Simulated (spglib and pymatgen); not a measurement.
Space group Cmcm (No. 63); a = 2.9118 Å, b = 18.1002 Å, c = 2.9307 Å, α = β = γ = 90.00°

```json
[
 {"atom": "Cr", "site": "4c", "symmetry": "m2m", "x": "0.0000", "y": "0.4284", "z": "0.2500"},
 {"atom": "Cr", "site": "4c", "symmetry": "m2m", "x": "0.0000", "y": "0.7024", "z": "0.2500"},
 {"atom": "B", "site": "4c", "symmetry": "m2m", "x": "0.0000", "y": "0.0237", "z": "0.2500"},
 {"atom": "B", "site": "4c", "symmetry": "m2m", "x": "0.0000", "y": "0.1191", "z": "0.2500"},
 {"atom": "B", "site": "4c", "symmetry": "m2m", "x": "0.0000", "y": "0.1731", "z": "0.7500"}
]
```

Problem. Which lines does a powder of this crystal give with Cu Kα radiation (λ = 1.54184 Å)?

Solution. Simulated powder pattern, Cu Kα, λ = 1.54184 Å (kinematic, ideal powder, no thermal factors, no anomalous dispersion; the 30 strongest lines at most, above 1 %, up to 2θ = 90°):

```json
[
 {"2θ (°)": "9.77", "d (Å)": "9.050", "I/Imax (%)": "5.2", "hkl": "(020)"},
 {"2θ (°)": "29.61", "d (Å)": "3.017", "I/Imax (%)": "6.4", "hkl": "(060)"},
 {"2θ (°)": "31.11", "d (Å)": "2.875", "I/Imax (%)": "38", "hkl": "(110)"},
 {"2θ (°)": "34.19", "d (Å)": "2.622", "I/Imax (%)": "8.3", "hkl": "(130)"},
 {"2θ (°)": "36.53", "d (Å)": "2.460", "I/Imax (%)": "92", "hkl": "(041)"},
 {"2θ (°)": "39.73", "d (Å)": "2.269", "I/Imax (%)": "2.1", "hkl": "(150)"},
 {"2θ (°)": "39.84", "d (Å)": "2.263", "I/Imax (%)": "31", "hkl": "(080)"},
 {"2θ (°)": "43.03", "d (Å)": "2.102", "I/Imax (%)": "4.8", "hkl": "(061)"},
 {"2θ (°)": "44.13", "d (Å)": "2.052", "I/Imax (%)": "10", "hkl": "(111)"},
 {"2θ (°)": "46.47", "d (Å)": "1.954", "I/Imax (%)": "100", "hkl": "(131)"},
 {"2θ (°)": "47.00", "d (Å)": "1.933", "I/Imax (%)": "63", "hkl": "(170)"},
 {"2θ (°)": "50.42", "d (Å)": "1.810", "I/Imax (%)": "4.1", "hkl": "(0 10 0)"},
 {"2θ (°)": "50.90", "d (Å)": "1.794", "I/Imax (%)": "16", "hkl": "(151)"},
 {"2θ (°)": "57.07", "d (Å)": "1.614", "I/Imax (%)": "6.4", "hkl": "(171)"},
 {"2θ (°)": "60.08", "d (Å)": "1.540", "I/Imax (%)": "15", "hkl": "(0 10 1)"},
 {"2θ (°)": "63.48", "d (Å)": "1.465", "I/Imax (%)": "16", "hkl": "(002)"},
 {"2θ (°)": "63.95", "d (Å)": "1.456", "I/Imax (%)": "15", "hkl": "(200)"},
 {"2θ (°)": "70.17", "d (Å)": "1.341", "I/Imax (%)": "7.0", "hkl": "(0 12 1)"},
 {"2θ (°)": "72.38", "d (Å)": "1.306", "I/Imax (%)": "5.7", "hkl": "(112)"},
 {"2θ (°)": "73.21", "d (Å)": "1.293", "I/Imax (%)": "2.6", "hkl": "(0 14 0)"},
 {"2θ (°)": "73.60", "d (Å)": "1.287", "I/Imax (%)": "18", "hkl": "(1 11 1)"},
 {"2θ (°)": "74.12", "d (Å)": "1.279", "I/Imax (%)": "1.4", "hkl": "(132)"},
 {"2θ (°)": "75.95", "d (Å)": "1.253", "I/Imax (%)": "17", "hkl": "(241)"},
 {"2θ (°)": "77.63", "d (Å)": "1.230", "I/Imax (%)": "6.8", "hkl": "(082)"},
 {"2θ (°)": "78.05", "d (Å)": "1.224", "I/Imax (%)": "6.7", "hkl": "(280)"},
 {"2θ (°)": "81.34", "d (Å)": "1.183", "I/Imax (%)": "2.2", "hkl": "(0 14 1)"},
 {"2θ (°)": "82.62", "d (Å)": "1.168", "I/Imax (%)": "20", "hkl": "(172)"},
 {"2θ (°)": "85.20", "d (Å)": "1.139", "I/Imax (%)": "1.5", "hkl": "(0 10 2)"},
 {"2θ (°)": "85.62", "d (Å)": "1.134", "I/Imax (%)": "1.5", "hkl": "(2 10 0)"},
 {"2θ (°)": "87.51", "d (Å)": "1.115", "I/Imax (%)": "8.6", "hkl": "(1 15 0)"}
]
```

Coordinates from mp-12054 of the Materials Project (computed, not measured). Worked out with spglib and pymatgen to 0.01 Å.
